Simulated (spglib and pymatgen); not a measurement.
**SrCeO3 in Pnma**

```cif
data_Ce4O12Sr4
_chemical_formula_sum 'Sr4 Ce4 O12'
_space_group_name_H-M_alt 'Pnma'
_space_group_IT_number 62
_space_group_name_Hall '-P 2ac 2n'
_cell_length_a 6.17443
_cell_length_b 8.60144
_cell_length_c 6.00427
_cell_angle_alpha 90.000
_cell_angle_beta 90.000
_cell_angle_gamma 90.000
loop_
_atom_site_label
_atom_site_type_symbol
_atom_site_symmetry_multiplicity
_atom_site_Wyckoff_symbol
_atom_site_fract_x
_atom_site_fract_y
_atom_site_fract_z
_atom_site_occupancy
Sr1 Sr 4 c 0.04808 0.75000 0.48728 1
Ce1 Ce 4 a 0.00000 0.00000 0.00000 1
O1 O 4 c 0.04574 0.25000 0.10776 1
O2 O 8 d 0.20072 0.05759 0.70015 1
```

### Question
Describe the stacking of atomic layers parallel to (100) and the surface mesh of an ideal cut.

### Answer
Surface mesh 6.004 Å × 8.601 Å, angle 90.0°, area 51.65 Å². The stacking repeats (up to a lateral shift) every 6.174 Å. Layers (atoms within 0.1 Å grouped), per mesh:

```tsv
layer	height (Å)	atoms	formal charge	gap to next (Å)
1	0.00	O2	-4	0.61
2	0.61	O2	-4	0.95
3	1.56	Sr O	0	0.29
4	1.85	Ce2	+8	0.29
5	2.14	O Sr	0	0.95
6	3.09	O2	-4	0.61
7	3.70	O2	-4	0.95
8	4.65	Sr O	0	0.29
9	4.94	Ce2	+8	0.29
10	5.22	O Sr	0	0.95
```

With formal charges Sr +2, Ce +4, O -2: the layers are charged, but a repeat unit that starts at layer 2 has no dipole, Tasker type II (non-polar for that cut).

Structure: Materials Project mp-22428, relaxed with DFT. (spglib and pymatgen; tolerance 0.01 Å.)
